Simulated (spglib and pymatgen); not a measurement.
Total pair distribution g(r) of the ideal crystal, all pairs weighted alike, broadened by a Gaussian of σ = 0.08 Å:

```
r (Å) | g(r)
      1.2 |  0.00
      1.3 |  0.04
      1.4 | ######## 0.63
      1.5 | ############################## 2.28
      1.6 | ####################### 1.78
      1.7 | ######## 0.59
      1.8 | ###### 0.49
      1.9 | ######### 0.69
      2.0 | ################### 1.44
      2.1 | ########## 0.76
      2.2 | # 0.09
      2.3 | # 0.06
      2.4 | ######### 0.67
      2.5 | ##################### 1.59
      2.6 | ########### 0.85
      2.7 | ###### 0.42
      2.8 | ################# 1.27
      2.9 | ###################### 1.68
      3.0 | ################ 1.22
      3.1 | ########## 0.73
      3.2 | ### 0.24
      3.3 | ###### 0.44
      3.4 | ################ 1.21
      3.5 | #################### 1.55
      3.6 | ################## 1.34
      3.7 | ########### 0.80
      3.8 | ######## 0.64
      3.9 | ############### 1.11
      4.0 | ##################### 1.58
      4.1 | ############## 1.07
      4.2 | ############## 1.10
      4.3 | ############### 1.14
      4.4 | ################ 1.20
      4.5 | ############### 1.17
      4.6 | ########## 0.75
      4.7 | ###### 0.43
      4.8 | ######## 0.58
      4.9 | ################### 1.44
      5.0 | ########################## 1.94
      5.1 | ####################### 1.75
      5.2 | ##################### 1.58
      5.3 | ############### 1.14
      5.4 | ###### 0.45
      5.5 | ##### 0.39
      5.6 | ##### 0.37
      5.7 | ####### 0.54
      5.8 | ########### 0.80
      5.9 | ######## 0.61
      6.0 | ####### 0.51
```

Task: Which structure gives this pair distribution?
A) PAuO4, C2/c (No. 15), a = 7.7580 Å, b = 5.6594 Å, c = 7.7596 Å, α = γ = 90.00°, β = 97.34°
B) PNO, I2₁2₁2₁ (No. 24), a = 4.4476 Å, b = 4.7771 Å, c = 7.0044 Å, α = β = γ = 90.00°
C) AlPO4, I-4 (No. 82), a = b = 5.0207 Å, c = 7.3782 Å, α = β = γ = 90.00°
D) NbPO5, P4/n, origin choice 1 (No. 85), a = b = 6.4917 Å, c = 4.2672 Å, α = β = γ = 90.00°

Result: D, NbPO5, P4/n, origin choice 1 (No. 85), a = b = 6.4917 Å, c = 4.2672 Å, α = β = γ = 90.00°

Other candidates: PAuO4, DFT-relaxed, Materials Project mp-1095283; AlPO4, DFT-relaxed, Materials Project mp-7848; PNO, DFT-relaxed, Materials Project mp-753671.

Coordinates from mp-1104131 of the Materials Project (computed, not measured). Worked out with spglib and pymatgen to 0.01 Å.
